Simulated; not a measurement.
# Cost against accuracy: vacuum between outermost atoms (Å) for a sheet of YN (4 atoms in the cell)

```xyz
4
Lattice="4.6490 0.0000 0.0000 -2.3245 4.0262 0.0000 0.0000 0.0000 19.9594" Properties=species:S:1:pos:R:3 pbc="T T T"
Y      2.3245     1.3421     8.3935
Y      2.3245     1.3421    11.5659
N      0.0000     2.6841     7.0000
N      0.0000     2.6841    12.9594
```

Method: PBEsol, default PAW files made with PBE (plane waves).

Base settings: basis.ecutwfc = 420 eV; kpoints.mp_grid.grid = 7 7 1; hamiltonian.xc = pbesol; hamiltonian.pseudopotentials = {kind: paw} (the program's default PAW files); scf.occupations.method = methfessel_paxton; scf.occupations.width = 0.05 eV.

Misses are taken against the tightest run, 28.0, which need not be fully converged itself. The energy is the free energy per atom.

The count of work is k-points × plane waves × bands × iterations; it is no time, and leaves out set-up, grids and terms that scale otherwise. 

The starting cell was generated: these elements placed on a structure prototype, without a prior relaxation; it need not be a known phase or ordering of this composition. In the base run, forces exceed 1 eV/Å.

```tsv
vacuum between outermost atoms (Å)	energy less reference (meV/atom)	largest difference in the force on any atom (eV/Å)	count of work / reference
3.0	-23.90	0.512	0.22
4.0	13.24	0.054	0.38
5.0	3.95	0.023	0.32
6.0	0.94	0.005	0.35
8.0	0.06	0.000	0.41
10.0	0.02	0.000	0.47
12.0	0.07	0.000	0.53
14.0	0.03	0.000	0.59
15.0	0.02	0.000	0.62
18.0	0.00	0.000	0.64
22.0	0.03	0.000	0.82
28.0	0.00	0.000	1.0
```

Coarsest setting among those run that, with all tighter ones, holds the energy within 10 meV/atom of the reference: 5.0, off by 3.9 meV/atom; it needs 0.32 of the reference's count of work.

Coarsest setting among those run that, with all tighter ones, holds the energy within 2 meV/atom of the reference: 6.0, off by 0.94 meV/atom; it needs 0.35 of the reference's count of work.

The step from 3.0 to 12.0: it takes the miss in the energy from 24 to 0.07 meV/atom, for 2.4 times the count of work.

Keys are those of the program.
